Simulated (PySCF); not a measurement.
Gas-phase reaction: 4 SiCl3NH2 + 3 SiH4 ⇌ 4 H3SiNH2 + 3 SiCl4

Method: PySCF energies plus ideal-gas RRHO corrections (1 bar). † marks an energy on the PBE0/def2-TZVP geometry and frequencies; other levels use their own. 6-31G* has spherical d functions here. All species are closed-shell singlets. B3LYP is the form with VWN-RPA correlation. SiCl3NH2, H3SiNH2: computed as isolated molecules; such fragments, hydroxides, amides, oligomers or adducts are transient or little studied in the gas.

PBE0/def2-TZVP gives ΔH°(298 K) = 130 kJ.

What do BLYP/def2-TZVP†, HF/def2-TZVP†, B3LYP/6-31G* give?

BLYP/def2-TZVP†: 118 kJ; HF/def2-TZVP†: 135 kJ; B3LYP/6-31G*: 155 kJ. For scale, ΔH°(298 K) is 130 kJ at this level, 135 kJ at ωB97M-V/def2-TZVP†, and runs from 57 to 165 kJ over the 20 levels computed († marks an energy on the PBE0/def2-TZVP geometry).
